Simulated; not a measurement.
## Relaxing random alloy of the monoclinic HfO2-TiO2 line, x = 0.125 (96 atoms)

Wanted: the relaxed structure of random alloy of the monoclinic HfO2-TiO2 line, x = 0.125 (96 atoms) and its electronic structure.

Program: an electronic-structure code. Level of theory: Kohn-Sham DFT, PBE, PAW (set soft_2), plane waves. Results are calculated unless marked as measured.

## 1. The structure

The cell holds 96 atoms: 28 Hf, 64 O and 4 Ti. Cell: a = 10.216 Å, b = 10.315 Å, c = 10.574 Å, α = 90.0°, β = 99.6°, γ = 90.0°. It derives from HfO2 (monoclinic HfO2-TiO2) and TiO2, repeated 2×2×2. Monoclinic HfO2-TiO2: 96 atoms, 4 of 32 Hf sites given to Ti at random, cell and internal coordinates interpolated linearly between the end members (Vegard's rule); not relaxed, displaced by a Gaussian of 0.02 Å. Lattice constants are starting values near those of PBE.

Before any run, some limits are plain. The host structure and its lattice constant were typed by rule, without a check against the phase diagram. The levels lack spin–orbit coupling, which is large for the heavy elements here.

## 2. Single point at the start

The forces at the start show how far the geometry lies from a minimum of this functional.

File input.yaml:

```yaml
crystal:
  lattice:
    - [10.21575, 0.0, 0.0]
    - [0.0, 10.31513, 0.0]
    - [-1.76333, 0.0, 10.42543]
  atoms:
    - { symbol: Hf, position: [0.14076, 0.01866, 0.10299] }
    - { symbol: Hf, position: [0.35939, 0.27153, 0.14158] }
    - { symbol: Hf, position: [0.36577, 0.47867, 0.39661] }
    - { symbol: Hf, position: [0.13658, 0.23298, 0.35005] }
    - { symbol: O, position: [0.03674, 0.16526, 0.17568] }
    - { symbol: O, position: [0.46056, 0.41567, 0.07482] }
    - { symbol: O, position: [0.46272, 0.33513, 0.32439] }
    - { symbol: O, position: [0.03941, 0.08575, 0.42446] }
    - { symbol: O, position: [0.22622, 0.37767, 0.23976] }
    - { symbol: O, position: [0.27384, 0.12848, 0.01102] }
    - { symbol: O, position: [0.27392, 0.12023, 0.25868] }
    - { symbol: O, position: [0.22284, 0.3697, 0.48998] }
    - { symbol: Hf, position: [0.13611, 0.0203, 0.60718] }
    - { symbol: Hf, position: [0.36341, 0.26948, 0.6443] }
    - { symbol: Hf, position: [0.3608, 0.48343, 0.8961] }
    - { symbol: Hf, position: [0.1372, 0.23052, 0.85803] }
    - { symbol: O, position: [0.03733, 0.1672, 0.67408] }
    - { symbol: O, position: [0.46219, 0.41378, 0.57583] }
    - { symbol: O, position: [0.46287, 0.33514, 0.82811] }
    - { symbol: O, position: [0.03912, 0.08455, 0.9252] }
    - { symbol: O, position: [0.22319, 0.38143, 0.74098] }
    - { symbol: O, position: [0.27489, 0.12995, 0.50986] }
    - { symbol: O, position: [0.27844, 0.12395, 0.76419] }
    - { symbol: O, position: [0.2216, 0.3682, 0.98903] }
    - { symbol: Hf, position: [0.13817, 0.52155, 0.10461] }
    - { symbol: Hf, position: [0.35857, 0.76926, 0.14759] }
    - { symbol: Ti, position: [0.36263, 0.98163, 0.39557] }
    - { symbol: Hf, position: [0.13749, 0.73051, 0.35479] }
    - { symbol: O, position: [0.03717, 0.66623, 0.17221] }
    - { symbol: O, position: [0.46411, 0.91624, 0.07867] }
    - { symbol: O, position: [0.46522, 0.83436, 0.32578] }
    - { symbol: O, position: [0.03578, 0.58482, 0.42365] }
    - { symbol: O, position: [0.22362, 0.87908, 0.23881] }
    - { symbol: O, position: [0.27727, 0.62813, 0.01235] }
    - { symbol: O, position: [0.27593, 0.62215, 0.2579] }
    - { symbol: O, position: [0.22452, 0.87244, 0.48817] }
    - { symbol: Hf, position: [0.13677, 0.51991, 0.60137] }
    - { symbol: Hf, position: [0.36258, 0.77149, 0.64435] }
    - { symbol: Ti, position: [0.36292, 0.97761, 0.89593] }
    - { symbol: Hf, position: [0.13472, 0.73232, 0.85478] }
    - { symbol: O, position: [0.03737, 0.6645, 0.67594] }
    - { symbol: O, position: [0.46726, 0.9124, 0.57887] }
    - { symbol: O, position: [0.46579, 0.83466, 0.8242] }
    - { symbol: O, position: [0.03849, 0.58365, 0.92234] }
    - { symbol: O, position: [0.22235, 0.88007, 0.74152] }
    - { symbol: O, position: [0.2739, 0.63001, 0.5078] }
    - { symbol: O, position: [0.27701, 0.62109, 0.75964] }
    - { symbol: O, position: [0.22455, 0.87268, 0.99144] }
    - { symbol: Hf, position: [0.63881, 0.02012, 0.10415] }
    - { symbol: Hf, position: [0.86369, 0.2703, 0.14731] }
    - { symbol: Hf, position: [0.86199, 0.47543, 0.39799] }
    - { symbol: Hf, position: [0.642, 0.23101, 0.35381] }
    - { symbol: O, position: [0.53674, 0.16577, 0.17353] }
    - { symbol: O, position: [0.96047, 0.415, 0.07459] }
    - { symbol: O, position: [0.96365, 0.33342, 0.32745] }
    - { symbol: O, position: [0.53673, 0.08591, 0.42391] }
    - { symbol: O, position: [0.72857, 0.37532, 0.23876] }
    - { symbol: O, position: [0.77718, 0.1339, 0.00952] }
    - { symbol: O, position: [0.77603, 0.12056, 0.26255] }
    - { symbol: O, position: [0.72383, 0.37232, 0.48939] }
    - { symbol: Hf, position: [0.63543, 0.02046, 0.60497] }
    - { symbol: Ti, position: [0.86458, 0.26964, 0.64482] }
    - { symbol: Hf, position: [0.86344, 0.48062, 0.89654] }
    - { symbol: Ti, position: [0.63773, 0.2324, 0.85471] }
    - { symbol: O, position: [0.54095, 0.16815, 0.67476] }
    - { symbol: O, position: [0.95995, 0.41717, 0.57731] }
    - { symbol: O, position: [0.96445, 0.33603, 0.82573] }
    - { symbol: O, position: [0.53926, 0.08291, 0.92725] }
    - { symbol: O, position: [0.72135, 0.37559, 0.73683] }
    - { symbol: O, position: [0.7744, 0.12683, 0.51375] }
    - { symbol: O, position: [0.77523, 0.1184, 0.76214] }
    - { symbol: O, position: [0.72364, 0.3686, 0.99168] }
    - { symbol: Hf, position: [0.63944, 0.51901, 0.1067] }
    - { symbol: Hf, position: [0.86267, 0.77299, 0.14696] }
    - { symbol: Hf, position: [0.8649, 0.98036, 0.39366] }
    - { symbol: Hf, position: [0.64248, 0.72909, 0.35362] }
    - { symbol: O, position: [0.53571, 0.66561, 0.17397] }
    - { symbol: O, position: [0.96399, 0.91728, 0.07994] }
    [... 12 atom lines left out ...]
    - { symbol: O, position: [0.96489, 0.83699, 0.82796] }
    - { symbol: O, position: [0.53845, 0.5823, 0.92184] }
    - { symbol: O, position: [0.72159, 0.88139, 0.73951] }
    - { symbol: O, position: [0.7781, 0.62748, 0.50916] }
    - { symbol: O, position: [0.77571, 0.62279, 0.76012] }
    - { symbol: O, position: [0.72497, 0.87103, 0.99034] }
kpoints:
  mp_grid: { grid: [2, 2, 2] }
hamiltonian:
  xc: pbe
scf:
  occupations: { method: fermi_dirac, width: 0.025 }
output:
  forces: true
```

Launch:

```
> dft run input.yaml --threads 6 --pin off --max-ram 102400MiB --backend cuda --events-out ev --progress --plain --runs-dir out
```

Numbers of over 12 decimals in the logs are rounded to 6 here.

The log of the run:

```text
Engine: dft, x86_64-unknown-linux-gnu
Pseudopotentials: kind: paw
Pseudopotential: Hf, paw, valence charge 26, recommended cutoff 420 eV (normal), Hf.paw
Pseudopotential: O, paw, valence charge 6, recommended cutoff 420 eV (normal), O.paw
Pseudopotential: Ti, paw, valence charge 12, recommended cutoff 420 eV (normal), Ti.paw
Functional definition: PBE
  parameter kappa = 0.804
  parameter beta = 0.066725
  exchange = pbe_x(kappa = kappa, mu = beta*pi^2/3)
  correlation = pbe_c(beta = beta)
concurrent solve slots: 4 of 6 are kept, ahead of what memory takes: no pass of the eigensolver takes more rounds on 4
device memory: the entry about to start is reckoned to put 18.2 GiB on a device that reports 70.7 GiB free
GPU FFT provider: cuFFT
GPU libraries: cuBLAS 13.8.2, cuFFT 12.4.0, cuSOLVER 12.3.4
Crystal: 96 atoms, lattice volume = 1098.598 Å³
Basis set: ecut = 420 eV, 21497 PW (Γ), exchange–correlation on 144×144×144 points (8 copies of the dense FFT grid, shifted against one another)
Bands: 676, of which v1, the nominal top of the filled ones, is band 580 counted from 1 (579 counted from 0)
Symmetry: 1 space group operations
Space group: P1 (ITA 1), of the structure as read, at distance tolerance 1.0e-4 Å
k-points: 8
Non-local potential: Hf, projectors of the file, l = 0: 3, l = 1: 2, l = 2: 2, l = 3: 3
Non-local potential: O, projectors of the file, l = 0: 2, l = 1: 2, l = 2: 1
Non-local potential: Ti, projectors of the file, l = 0: 3, l = 1: 2, l = 2: 3, l = 3: 1
PAW form: soft (Blöchl's): semilocal exchange-correlation on the pseudo side does not see the compensation charge
PAW one-centre angular grid: Hf, 590 points (default); XC on 64 Gauss nodes
PAW one-centre angular grid: O, 110 points (default); XC on 64 Gauss nodes
PAW one-centre angular grid: Ti, 590 points (default); XC on 64 Gauss nodes
Initial density: superposition of atomic densities (neutral atoms: chi_scale 0, normalization atom), corrected by the library's trained network
Initial wavefunctions: pseudopotential atomic-orbital guess
GPU buffer pool allocated for 373248 grid points (all kernels)
GPU transforms: local potential and band sums: pruned to the plane-wave sphere, on 72×72×72
Functional: x = pbe(κ = 0.804, μ = 0.219515), c = pbe(β = 0.066725)
SCF iter   1: F=—  HF=-486677.489567 eV  |F-HF|=—  |Δ(HF+E_count)|=         —  Δρ=4.59e-3  dr2=4.04e-1  ethr=1.77e-3  ⟨swp⟩=4.9  Hψ=16211  notcnv=0  defer=579
preconditioner: auto → Resta (q_TF=auto, 2.753 Å⁻¹)  ε∞=5.7  [insulator: Δε(μ)=2.428 eV  Ē_g=17.149 eV  σ=0.025 eV  W_gap=1.00  n_scr=402 (ndim 8)  ℏωp=37.1 eV  f_vac=0.073  D(μ)=0.00/eV (n_scr^D=0)  ε∞_Penn≈5.7]
SCF iter   2: F=—  HF=-486677.435168 eV  |F-HF|=—  |Δ(HF+E_count)|=   5.44e-2  Δρ=2.45e-3  dr2=6.28e-2  ethr=3.49e-5  ⟨swp⟩=3.0  Hψ=10744  notcnv=0  defer=704
SCF iter   3: F=—  HF=-486677.437443 eV  |F-HF|=—  |Δ(HF+E_count)|=   2.27e-3  Δρ=1.41e-3  dr2=2.90e-2  ethr=5.41e-6  ⟨swp⟩=2.0  Hψ=9184  notcnv=0  defer=680
automatic band count: iteration 3 solves 673 bands in place of 676: the levels show a gap, and the empty bands left out lie too high to hold charge; the band table lists the bands solved (type scf.n_extra_bands for more)
SCF iter   4: F=—  HF=-486677.440319 eV  |F-HF|=—  |Δ(HF+E_count)|=   2.88e-3  Δρ=6.15e-4  dr2=5.90e-3  ethr=2.50e-6  ⟨swp⟩=2.0  Hψ=9184  notcnv=0  defer=680
SCF iter   5: F=—  HF=-486677.428169 eV  |F-HF|=—  |Δ(HF+E_count)|=   1.22e-2  Δρ=2.29e-4  dr2=5.77e-4  ethr=5.09e-7  ⟨swp⟩=2.0  Hψ=9184  notcnv=0  defer=680
SCF iter   6: F=—  HF=-486677.427974 eV  |F-HF|=—  |Δ(HF+E_count)|=   1.95e-4  Δρ=1.24e-4  dr2=1.80e-4  ethr=4.97e-8  ⟨swp⟩=2.0  Hψ=9096  notcnv=0  defer=680
SCF iter   7: F=—  HF=-486677.437249 eV  |F-HF|=—  |Δ(HF+E_count)|=   9.28e-3  Δρ=5.99e-5  dr2=4.41e-5  ethr=1.55e-8  ⟨swp⟩=2.0  Hψ=9776  notcnv=0  defer=680
SCF iter   8: F=—  HF=-486677.436748 eV  |F-HF|=—  |Δ(HF+E_count)|=   5.01e-4  Δρ=2.14e-5  dr2=4.56e-6  ethr=3.80e-9  ⟨swp⟩=2.0  Hψ=9104  notcnv=0  defer=680
SCF iter   9: F=—  HF=-486677.436752 eV  |F-HF|=—  |Δ(HF+E_count)|=   4.14e-6  Δρ=1.26e-5  dr2=1.75e-6  ethr=3.94e-10  ⟨swp⟩=2.0  Hψ=9344  notcnv=0  defer=680
SCF iter  10: F=—  HF=-486677.436752 eV  |F-HF|=—  |Δ(HF+E_count)|=   3.47e-7  Δρ=4.50e-6  dr2=2.72e-7  ethr=1.51e-10  ⟨swp⟩=2.0  Hψ=9096  notcnv=0  defer=680
SCF iter  11: F=-486677.436752 eV  HF=-486677.436752 eV  |F-HF|=1.72e-8  |Δ(HF+E_count)|=   7.14e-8  Δρ=2.42e-6  dr2=7.78e-8  ethr=8.62e-12  ⟨swp⟩=4.0  Hψ=16740  notcnv=0
SCF 1 converged in 11 iterations: F = -486677.436752 eV  dr2 = 7.78e-8
  greatest PAW one-centre occupation: 0.999 electrons in one spin orbital (limit 2), on the Ti atom at site 63 (counted from 0), in its partial waves of l = 0
SCF converged after 11 iterations
Free energy (F): -486677.436752 eV
Harris-Foulkes:  -486677.436752 eV  (|F-HF|=1.72e-8)
Internal energy: -486677.436752 eV  (E = F + TS)
E sigma→0 (E₀):  -486677.436752 eV
Fermi energy:    14.615378 eV
--- Per-component energies (eV) ---
  E_band       = -934.374225
  E_kinetic    = 24123.888645
  E_local      = -183837.708824  (includes V_loc(G=0)·N_el)
  E_nonlocal   = -31711.809248
  E_hartree    = 83776.746453
  E_xc         = -13528.021985
  E_vxc        = -13988.014801  (∫ρ·V_xc dr)
  E_paw        = -208269.562732  (= ΣΔE_a)
  E_vpaw       = 36925.640792  (= ΣTr[D̂ρ^β])
  E_aug_tail   = 0.159010  (compensation charges beyond the density's cutoff)
  E_ewald      = -157231.128072
  E_smearing   = -0.000000  (= −TS)
  E_closure    = -0.000000  (closes the sum)
  Σ components = -486677.436752   (vs F -486677.436752, Δ=0.00e0)
--- Forces (eV/Å), atoms counted from 1 ---
  atom   1  Hf     0.10491009     0.52294577     0.60476508
  atom   2  Hf     0.56288434    -0.63579505     0.62883154
  atom   3  Hf    -1.02003777    -0.13337284    -0.52440040
  atom   4  Hf     0.86973515    -0.87387334     1.01537145
  atom   5  O     -0.33228382    -0.03340440    -0.64245470
  atom   6  O      0.74177168     0.47404740     0.36502731
  atom   7  O      0.80604900    -0.34840015     0.19720443
  atom   8  O     -0.91975953    -0.50350306    -0.21669197
  atom   9  O     -0.51072892     0.42586216    -0.32583982
  atom  10  O      0.83963747    -0.45933604    -0.36091898
  atom  11  O      0.76919623    -0.81507863     0.94941880
  atom  12  O     -0.03502448     0.42685791    -0.06925514
  atom  13  Hf     0.97868721     0.52395072    -0.54652984
  atom  14  Hf    -0.53146896    -0.33054689     0.78101909
[...]
atom  95  O      0.11200072     0.04606514     0.12377812
  atom  96  O     -0.02909747     0.06025192    -0.11044175
  max |Σ_I F_I| component: 5.61e-5 eV/Å
```

It took 6.7 s on 1 × NVIDIA H100 80GB HBM3 with 6 threads of AMD EPYC 7R13 (Zen 3), shared host; peak memory 1.4 GiB.

The column dr2 measures how far the density is from self-consistency, as an energy; F and HF (Harris–Foulkes) agree once it is small.

That memory is the host's; the program planned up to 18.2 GiB on the GPU.

The run gave:

- free energy: -486677.4368 eV
- free energy per atom: -5069.5566 eV/atom
- SCF cycles: 11
- r.m.s. force component: 0.5875 eV/Å
- longest force: 2.402 eV/Å
- Fermi energy: 14.62 eV

The r.m.s. force component of 0.59 eV/Å sets the starting point.

Neighbours are counted within 2.82 Å (O-Hf), 2.68 Å (O-Ti).

Length of the force by element and coordination:

```csv
element,coordination,atoms,mean length of the force (eV/Å),spread,least,most
Hf,all,28,1.01,0.346,0.439,1.95
O,all,64,0.863,0.511,0.116,2.40
O,3,32,1.04,0.581,0.189,2.40
O,4,32,0.683,0.346,0.116,1.47
Ti,all,4,0.863,0.0974,0.717,0.990
```

(Continued in part 2 of 4.)

[Logs are printed without paths, hosts, clocks, repeated set-up lines and the standing remarks that a program may print on its own settings, such as how far it seeks lower states.]

[Hosts, paths, dates, database ids (printed as entryN), source tags and the programs' standing remarks are cut or masked in the printed files.]
